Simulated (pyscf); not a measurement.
Thermochemistry of product channels of HO–Zr(OH)(OH)–OH (SMILES [OH][Zr]([OH])([OH])[OH]) + H• (SMILES [H]) on the doublet surface, in kcal/mol, from ωB97M-D3(BJ)/def2-TZVP energies (ideal gas, 1 atm, RRHO with modes under 100 cm⁻¹ raised to 100, one conformer, R ln 2 for rigid chiral ones). Single points on ωB97X-D3(BJ)/def2-SVP structures (PySCF, gas phase).

```tsv
products	ΔE	ΔH(298 K)	ΔG(298 K)	ΔG(900 K)
H₂O (SMILES O) + [HO–Zr(OH)–OH]• (SMILES [OH][Zr]([OH])[OH])	+2.2	+7.4	+4.9	…
[O–Zr(OH)(OH)–OH]• (SMILES [O][Zr]([OH])([OH])[OH]) + H₂ (SMILES [H][H])	+18.1	+17.9	+16.1	+13.1
```

### Question
Some entries are withheld; supply them.

### Answer

- H₂O (SMILES O) + [HO–Zr(OH)–OH]• (SMILES [OH][Zr]([OH])[OH]), ΔG(900 K): +2.3

These are energies of the channels, which say nothing of barriers. Open-shell species with a d-block atom are single-reference here; other states, and whether the spin sits on metal or ligand, were not checked. Elements past Kr carry the def2 core potentials, without spin-orbit coupling.
